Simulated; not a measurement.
**G0W0 on several functionals: BaSrCeSnO6 (F-43m)**

Aim: G0W0 for BaSrCeSnO6 (F-43m) on several starting functionals, at one mesh, band count and screening cutoff.

Method: G0W0 on several functionals, plane waves, PAW.

In doubt: one-shot GW on d or f shells is unsure, so the values of those runs are not to be relied on.

## Step 1: The starting structure

Symmetry: F-43m, No. 216, cubic system. Conventional cell: a = 8.603 Å, b = 8.603 Å, c = 8.603 Å, α = 90.00°, β = 90.00°, γ = 90.00°. Ba has 12 O at 3.04 Å nearest. Nearest to Sr lie 12 O at 3.04 Å. Nearest to Ce lie 6 O at 2.22 Å. Nearest to Sn lie 6 O at 2.08 Å. O has 1 Sn at 2.08 Å and 1 Ce at 2.22 Å and 2 Ba at 3.04 Å and 2 Sr at 3.04 Å nearest. Farther neighbours and most contacts between anions are not listed.

The cell and positions are those that the Materials Project relaxed with its own functionals (PBE, PBE+U or r2SCAN), kept fixed. Spin-orbit coupling is left out unless a step names it.

## Step 2: G0W0 on PBEsol

Now the one-shot GW correction: screening in the RPA, then the self-energy of the levels asked for. This step takes PAW set soft_1 files.

This step: G0W0 on PBEsol, plane waves, PAW; PAW set soft_1.

Input file input.yaml:

```yaml
crystal:
  lattice:
    - [0.0, 4.3014619, 4.3014619]
    - [4.3014619, 0.0, 4.3014619]
    - [4.3014619, 4.3014619, 0.0]
  atoms:
    - { symbol: Ba, position: [0.25, 0.25, 0.25] }
    - { symbol: Sr, position: [0.75, 0.75, 0.75] }
    - { symbol: Ce, position: [0.0, 0.0, 0.0] }
    - { symbol: Sn, position: [0.5, 0.5, 0.5] }
    - { symbol: O, position: [0.741921, 0.258079, 0.258079] }
    - { symbol: O, position: [0.258079, 0.741921, 0.741921] }
    - { symbol: O, position: [0.741921, 0.741921, 0.258079] }
    - { symbol: O, position: [0.258079, 0.258079, 0.741921] }
    - { symbol: O, position: [0.258079, 0.741921, 0.258079] }
    - { symbol: O, position: [0.741921, 0.258079, 0.741921] }
kpoints:
  mp_grid: { grid: [4, 4, 4] }
hamiltonian:
  xc: pbesol
  pseudopotentials: { kind: paw, paw: { folder: soft_1 }, xc_functional: pbe }
scf:
  occupations: { method: fixed }
gw:
  n_empty_bands: 872
  ecut_chi: 180.0
  qp_bands: [v3, c3]
  qp_kpoints: band_edges
  screening: { model: contour_deformation }
```

The run is started by

```
$ dft run input.yaml --threads 2 --pin off --max-ram 92160MiB --backend cuda --events-out ev --progress --plain --runs-dir out --devices 1 --max-vram 13GiB
```

Numbers of over 12 decimals in the logs are rounded to 6 here.

The program printed:

```text
GPUs: using 1 of 1 available (devices: 1).
Engine: dft, x86_64-unknown-linux-gnu
Pseudopotentials: kind: paw
Pseudopotential: Ba, paw, valence charge 10, recommended cutoff 420 eV (normal), soft_1/Ba.paw
Pseudopotential: Sr, paw, valence charge 10, recommended cutoff 420 eV (normal), soft_1/Sr.paw
Pseudopotential: Ce, paw, valence charge 12, recommended cutoff 420 eV (normal), soft_1/Ce.paw
Pseudopotential: Sn, paw, valence charge 14, recommended cutoff 420 eV (normal), soft_1/Sn.paw
Pseudopotential: O, paw, valence charge 6, recommended cutoff 420 eV (normal), soft_1/O.paw
Functional definition: PBEsol
  exchange = pbesol_x
  correlation = pbesol_c
device memory: the entry about to start is reckoned to put 2.5 GiB on a device that reports 37.7 GiB free (of which the cap on the GPU budget leaves the run 13.0 GiB)
GPU FFT provider: cuFFT
GPU libraries: cuBLAS 13.8.2, cuFFT 12.4.0, cuSOLVER 12.3.4
Crystal: 10 atoms, lattice volume = 159.176 Å³
Basis set: ecut = 420 eV, 3119 PW (Γ)
Bands: 51, of which v1, the nominal top of the filled ones, is band 41 counted from 1 (40 counted from 0)
Symmetry: 24 space group operations
Space group: F-43m (ITA 216), of the structure as read, at distance tolerance 5.4e-5 Å
k-points: 8 of 64 (time reversal used)
Non-local potential: Ba, projectors of the file, l = 0: 3, l = 1: 2, l = 2: 2, l = 3: 2
Non-local potential: Sr, projectors of the file, l = 0: 3, l = 1: 2, l = 2: 2
Non-local potential: Ce, projectors of the file, l = 0: 3, l = 1: 2, l = 2: 2, l = 3: 3
Non-local potential: Sn, projectors of the file, l = 0: 2, l = 1: 2, l = 2: 2, l = 3: 1
Non-local potential: O, projectors of the file, l = 0: 2, l = 1: 2, l = 2: 1
PAW form: soft (Blöchl's): semilocal exchange-correlation on the pseudo side does not see the compensation charge
PAW frozen core: Ba, regenerated for the run's functional, and the local potential with it (the file was generated under x = pbe(κ = 0.804, μ = 0.219515), c = pbe(β = 0.066725))
PAW frozen core: Sr, regenerated for the run's functional, and the local potential with it (the file was generated under x = pbe(κ = 0.804, μ = 0.219515), c = pbe(β = 0.066725))
PAW frozen core: Ce, regenerated for the run's functional, and the local potential with it (the file was generated under x = pbe(κ = 0.804, μ = 0.219515), c = pbe(β = 0.066725))
PAW frozen core: Sn, regenerated for the run's functional, and the local potential with it (the file was generated under x = pbe(κ = 0.804, μ = 0.219515), c = pbe(β = 0.066725))
PAW frozen core: O, regenerated for the run's functional, and the local potential with it (the file was generated under x = pbe(κ = 0.804, μ = 0.219515), c = pbe(β = 0.066725))
PAW one-centre angular grid: Ba, 194 points (default); XC on 64 Gauss nodes
PAW one-centre angular grid: Sr, 110 points (default); XC on 64 Gauss nodes
PAW one-centre angular grid: Ce, 590 points (default); XC on 64 Gauss nodes
PAW one-centre angular grid: Sn, 590 points (default); XC on 64 Gauss nodes
PAW one-centre angular grid: O, 110 points (default); XC on 64 Gauss nodes
Initial density: superposition of atomic densities (chi_scale 0.1, normalization cell, long waves kept (reshape's long-wave potential 0.01 eV rms))
Initial wavefunctions: pseudopotential atomic-orbital guess
GPU buffer pool allocated for 91125 grid points (all kernels)
GPU transforms: local potential and band sums: pruned to the plane-wave sphere, on 45×45×45
Functional: x = pbesol(κ = 0.804, μ = 0.123457), c = pbesol(β = 0.046)
SCF iter   1: F=—  HF=-25171.746192 eV  |F-HF|=—  |Δ(HF+E_count)|=         —  Δρ=1.48e-1  dr2=6.62e1  ethr=3.10e-3  ⟨swp⟩=4.9  Hψ=1547  notcnv=0  defer=39
preconditioner: auto → Resta (q_TF=auto, 2.443 Å⁻¹)  ε∞=6.0  [insulator: Δε(μ)=0.102 eV  Ē_g=11.432 eV  n_scr=50 (ndim 8)  ℏωp=25.7 eV  f_vac=0.000  ε∞_Penn≈6.0]
SCF iter   2: F=—  HF=-25176.070433 eV  |F-HF|=—  |Δ(HF+E_count)|=    4.32e0  Δρ=1.23e-1  dr2=2.60e1  ethr=3.10e-3  ⟨swp⟩=6.0  Hψ=1358  notcnv=0  defer=52
SCF iter   3: F=—  HF=-25169.347688 eV  |F-HF|=—  |Δ(HF+E_count)|=    6.72e0  Δρ=6.70e-2  dr2=7.90e0  ethr=3.10e-3  ⟨swp⟩=4.2  Hψ=953  notcnv=0  defer=54
SCF iter   4: F=—  HF=-25167.099996 eV  |F-HF|=—  |Δ(HF+E_count)|=    2.25e0  Δρ=2.01e-2  dr2=1.69e0  ethr=3.10e-3  ⟨swp⟩=4.6  Hψ=1173  notcnv=0  defer=41
SCF iter   5: F=—  HF=-25168.854897 eV  |F-HF|=—  |Δ(HF+E_count)|=    1.75e0  Δρ=1.60e-1  dr2=5.97e1  ethr=2.06e-3  ⟨swp⟩=3.6  Hψ=811  notcnv=0  defer=52  recentre
SCF iter   6: F=—  HF=-25168.544759 eV  |F-HF|=—  |Δ(HF+E_count)|=   3.10e-1  Δρ=5.21e-2  dr2=5.94e0  ethr=2.06e-3  ⟨swp⟩=6.1  Hψ=1036  notcnv=0  defer=49
SCF iter   7: F=—  HF=-25167.904853 eV  |F-HF|=—  |Δ(HF+E_count)|=   6.40e-1  Δρ=4.37e-2  dr2=4.30e0  ethr=2.06e-3  ⟨swp⟩=3.6  Hψ=678  notcnv=0  defer=49
SCF iter   8: F=—  HF=-25167.164800 eV  |F-HF|=—  |Δ(HF+E_count)|=   7.40e-1  Δρ=2.78e-2  dr2=1.76e0  ethr=2.06e-3  ⟨swp⟩=3.8  Hψ=694  notcnv=0  defer=37
SCF iter   9: F=—  HF=-25166.907098 eV  |F-HF|=—  |Δ(HF+E_count)|=   2.58e-1  Δρ=1.56e-2  dr2=5.51e-1  ethr=2.06e-3  ⟨swp⟩=2.8  Hψ=505  notcnv=0  defer=40
SCF iter  10: F=—  HF=-25166.822414 eV  |F-HF|=—  |Δ(HF+E_count)|=   8.47e-2  Δρ=4.91e-3  dr2=5.34e-2  ethr=6.72e-4  ⟨swp⟩=2.6  Hψ=450  notcnv=0  defer=43
[...]
E_nonlocal   = 889.815694
  E_hartree    = 1747.647137
  E_xc         = -1067.582035
  E_vxc        = -1083.690788  (∫ρ·V_xc dr)
  E_paw        = -18473.272808  (= ΣΔE_a)
  E_vpaw       = -754.763327  (= ΣTr[D̂ρ^β])
  E_aug_tail   = 0.004896  (compensation charges beyond the density's cutoff)
  E_ewald      = -5535.044051
  E_core_change = 1.008202  (= ΣΔE_core)
  E_smearing   = -0.000000  (= −TS)
  E_closure    = -0.000000  (closes the sum)
  Σ components = -25166.815472   (vs F -25166.815472, Δ=0.00e0)
--- Band table (eV; the first three rows and the last of 8) ---
  k-point 0: bands = [... 37 lower, 7.6044, 8.4468, 8.4468, 8.4468, 10.6976, 11.0143, 11.0143, 11.0143, ... 6 higher]
  k-point 1: bands = [... 37 lower, 7.6980, 8.2623, 8.2623, 8.2731, 10.7016, 10.9883, 10.9883, 11.0425, ... 6 higher]
  k-point 2: bands = [... 37 lower, 7.8541, 7.9286, 8.2991, 8.2991, 10.7022, 10.9696, 10.9696, 10.9869, ... 6 higher]
  k-point 7: bands = [... 37 lower, 7.4975, 7.7469, 8.1199, 8.1959, 10.7088, 10.9658, 10.9922, 10.9943, ... 6 higher]
--- G₀W₀: contour deformation, 7 samples at zero and on the imaginary axis and 1 off it, 64 q-points, 872 empty bands' worth ---
  eigenvalues of the whole cell's RPA ε∞ on this k-mesh (on a slab, of 1 + 4πα/V) = 4.6860, 4.6860, 4.6860; static W/v taken at q = 0 is 0.213403
  bands read: the sum over 913 bands ends inside a degenerate multiplet in 1 slot, whose members it reads at an even weight; the widest, k=0: bands 912 to 914 (counted from 1) at 2/3 each
  gw.qp_kpoints: band_edges: 8 of 8 stored k-points solved, in 1 pass; an edge of the gap read off the rows below is read off those points alone
  `?` marks the rows in doubt; gw_qp.tsv's column doubts and the gw_qp event give each row's grounds
    ik  band        ε_KS         Σx   Σc(E_QP)       V_xc       Z   E_QP_lin       E_QP  E_QP is
     0    39      8.4468   -25.4455     4.5149   -20.2429  0.7194     7.7490     7.7592  root
     0    40      8.4468   -25.4455     4.5149   -20.2429  0.7194     7.7490     7.7592  root
     0    41      8.4468   -25.4455     4.5149   -20.2429  0.7194     7.7490     7.7592  root
     0    42     10.6976   -22.3978   -12.8986   -37.3051  0.5781    13.0260    12.7064  root ?
     0    43     11.0143   -23.5349   -12.2313   -37.7235  0.5767    13.2806    12.9716  root ?
     0    44     11.0143   -23.5349   -12.2313   -37.7235  0.5767    13.2806    12.9716  root ?
     1    39      8.2623   -25.2487     4.3666   -20.2079  0.7209     7.5783     7.5882  root
     1    40      8.2623   -25.2487     4.3666   -20.2079  0.7209     7.5783     7.5882  root
     1    41      8.2731   -25.2769     4.4470   -20.1580  0.7171     7.5913     7.6013  root
     1    42     10.7016   -22.4364   -12.9164   -37.3616  0.5776    13.0311    12.7103  root ?
     1    43     10.9883   -23.4620   -12.2880   -37.7226  0.5777    13.2719    12.9608  root ?
     1    44     10.9883   -23.4620   -12.2880   -37.7226  0.5777    13.2719    12.9608  root ?
     2    39      7.9286   -24.9009     4.5186   -19.6777  0.7140     7.2120     7.2240  root
     2    40      8.2991   -26.5799     3.5685   -22.5603  0.7278     7.8445     7.8480  root
     2    41      8.2991   -26.5799     3.5685   -22.5603  0.7278     7.8445     7.8480  root
     2    42     10.7022   -22.4309   -12.9145   -37.3540  0.5777    13.0316    12.7108  root ?
     2    43     10.9696   -23.4397   -12.3192   -37.7421  0.5784    13.2651    12.9528  root ?
     2    44     10.9696   -23.4397   -12.3192   -37.7421  0.5784    13.2651    12.9528  root ?
     3    39      8.0883   -25.0037     4.3559   -19.9760  0.7183     7.4062     7.4166  root
     3    40      8.0883   -25.0037     4.3559   -19.9760  0.7183     7.4062     7.4166  root
     3    41      8.4213   -25.3693     4.5122   -20.1657  0.7193     7.7196     7.7299  root
     3    42     10.7030   -22.4497   -12.9239   -37.3824  0.5774    13.0330    12.7118  root ?
     3    43     10.9908   -23.4572   -12.2231   -37.6483  0.5784    13.2671    12.9588  root ?
     3    44     10.9908   -23.4572   -12.2231   -37.6483  0.5784    13.2671    12.9588  root ?
     4    39      7.9344   -25.5906     3.9682   -21.0722  0.7187     7.3777     7.3842  root
     4    40      8.0774   -25.9406     3.8641   -21.5224  0.7269     7.5172     7.5234  root
     4    41      8.3120   -25.4423     4.3629   -20.4107  0.7213     7.6338     7.6434  root
     4    42     10.7064   -22.4748   -12.9328   -37.4158  0.5771    13.0364    12.7145  root ?
     4    43     10.9673   -23.4609   -12.2509   -37.6954  0.5794    13.2616    12.9510  root ?
     4    44     10.9777   -23.4685   -12.2897   -37.7372  0.5783    13.2684    12.9567  root ?
     5    39      8.0486   -24.9333     4.4105   -19.8475  0.7153     7.3626     7.3734  root
     5    40      8.1418   -25.0346     4.3666   -19.9799  0.7212     7.4431     7.4538  root
     5    41      8.2949   -26.6211     3.5471   -22.6333  0.7275     7.8508     7.8542  root
     5    42     10.7061   -22.4771   -12.9314   -37.4166  0.5771    13.0360    12.7142  root ?
     5    43     10.9650   -23.4525   -12.2994   -37.7387  0.5790    13.2642    12.9518  root ?
     5    44     11.0027   -23.4872   -12.2487   -37.6989  0.5774    13.2750    12.9657  root ?
     6    39      7.7617   -25.1935     4.0981   -20.4920  0.7177     7.1497     7.1583  root
     6    40      7.7617   -25.1935     4.0981   -20.4920  0.7177     7.1497     7.1583  root
     6    41      8.3961   -25.2971     4.5103   -20.0918  0.7192     7.6905     7.7011  root
     6    42     10.7048   -22.4528   -12.9284   -37.3897  0.5773    13.0349    12.7133  root ?
     6    43     10.9583   -23.4588   -12.2283   -37.6746  0.5801    13.2553    12.9457  root ?
     6    44     10.9583   -23.4588   -12.2283   -37.6746  0.5801    13.2553    12.9457  root ?
     7    39      7.7469   -26.0277     3.7987   -21.6962  0.7254     7.2080     7.2141  root
     7    40      8.1199   -25.1192     4.4128   -20.0171  0.7196     7.4199     7.4308  root
     7    41      8.1959   -25.2125     4.3931   -20.1311  0.7208     7.4971     7.5077  root
     7    42     10.7088   -22.4982   -12.9431   -37.4490  0.5768    13.0391    12.7165  root ?
     7    43     10.9658   -23.4035   -12.2559   -37.6401  0.5792    13.2555    12.9465  root ?
     7    44     10.9922   -23.5174   -12.2961   -37.7876  0.5775    13.2789    12.9662  root ?
[key lines of the parts left out:]
SCF converged after 15 iterations
Free energy (F): -25166.815472 eV
Fermi energy:    8.446848 eV
```

The job ended after 51 s (1 × NVIDIA H100 80GB HBM3 (shared by 6 runs) with 2 threads of AMD EPYC 7R13 (Zen 3), shared host; peak memory 2.7 GiB).

The column dr2 measures how far the density is from self-consistency, as an energy; F and HF (Harris–Foulkes) agree once it is small.

This step gave:

```yaml
bands_summed: 913
rpa_eps_infinity_on_this_mesh_eigenvalues: 4.686, 4.686, 4.686
plane_waves_in_the_screening_matrix: 893
q_points_in_the_mesh: 64
g0w0_gap_on_the_mesh: 4.852 eV
k_of_the_valence_top: 0, 0.25, -0.25
k_of_the_conduction_bottom: 0, 0, 0
starting_gap_on_the_mesh: 2.251 eV
z_at_the_valence_top: 0.7275
z_at_the_conduction_bottom: 0.5781
least_direct_g0w0_gap_on_the_computed_points: 4.860 eV
```

The gap on the mesh goes from 2.25 eV to 4.85 eV, a correction of +2.60 eV, though a band edge has moved to another state. The program marks an edge row as in doubt.

[end of part 1 of 2]

[Paths, hosts, dates, memory and timing lines, banners, echoed tables and standing remarks are left out of the program output.]

[Logs are printed without paths, hosts, clocks, repeated set-up lines and the standing remarks that a program may print on its own settings, such as how far it seeks lower states.]

[Runs of the session that timed out or met a known fault of the program may be left out.]

[Cells called generated may have been cut or substituted from an entry of the Crystallography Open Database or the Materials Project.]

[Hosts, paths, dates, database ids (printed as entryN), source tags and the programs' standing remarks are cut or masked in the printed files.]
